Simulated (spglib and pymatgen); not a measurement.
# Er(MnGe)₆ in P6/mmm

Space group P6/mmm (No. 191); a = b = 5.1469 Å, c = 8.1559 Å, α = β = 90.00°, γ = 120.00°

```
atom  site  symmetry       x       y       z
----  ----  --------  ------  ------  ------
Er      1a     6/mmm  0.0000  0.0000  0.0000
Mn      6i       2mm  0.5000  0.5000  0.2513
Ge      2e       6mm  0.0000  0.0000  0.3429
Ge      2c      -6m2  0.3333  0.6667  0.0000
Ge      2d      -6m2  0.3333  0.6667  0.5000
```

How many optical modes are there at Γ, of which symmetry, and which show in IR and Raman spectra?

Point group 6/mmm, 13 atoms in the primitive cell, 39 modes. Γ = 2A1g + 3B1g + B2g + 3E1g + 3E2g + 5A2u + B1u + B2u + 6E1u + E2u. Acoustic: A2u + E1u. IR active: 4A2u + 5E1u. Raman active: 2A1g + 3E1g + 3E2g. Silent: 3B1g + B2g + B1u + B2u + E2u. (Labels as in phonopy's character tables, standard setting.)

Can this crystal be polar, piezoelectric or chiral, and how many independent tensor components has it?


| Item | Result |
|---|---|
| Point group | 6/mmm |
| Centre of inversion | yes |
| Chiral (Sohncke) group | no |
| Spontaneous polarisation | forbidden |
| Dielectric tensor | 2 independent; non-zero ε11, ε22, ε33 |
| Piezoelectric tensor | all zero |
| Elastic tensor | 5 independent; non-zero C11, C12, C13, C22, C23, C33, C44, C55, C66 |

(Cartesian frame: a along x, b in the xy plane; Voigt indices.)

The structure is the DFT-relaxed one (GGA, GGA+U or r2SCAN) of Materials Project entry mp-3453. Analysis: spglib and pymatgen, 0.01 Å.
